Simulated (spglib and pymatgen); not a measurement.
Simulated powder pattern, Co Kα, λ = 1.79026 Å (kinematic, ideal powder, no thermal factors, no anomalous dispersion; the 14 strongest lines at most, above 1 %, up to 2θ = 90°):

```tsv
2θ (°)	I/Imax (%)
21.01	13
29.88	18
36.82	100
42.77	55
48.12	7.5
53.05	8.0
62.09	37
66.32	4.0
70.42	3.6
74.42	42
78.34	13
82.20	1.9
86.03	4.6
```

### Question
Pick the candidate that matches the pattern.
A) Lu3PbC, Pm-3m (No. 221), a = b = c = 4.7517 Å, α = β = γ = 90.00°
B) Y3GaC, Pm-3m (No. 221), a = b = c = 4.8543 Å, α = β = γ = 90.00°
C) Y3PbC, Pm-3m (No. 221), a = b = c = 4.9095 Å, α = β = γ = 90.00°

### Answer
C, Y3PbC, Pm-3m (No. 221), a = b = c = 4.9095 Å, α = β = γ = 90.00°

Other candidates: Y3GaC, DFT-relaxed, Materials Project mp-10601; Lu3PbC, DFT-relaxed, Materials Project mp-1206877.

Coordinates from mp-21017 of the Materials Project (computed, not measured). (spglib and pymatgen; tolerance 0.01 Å.)
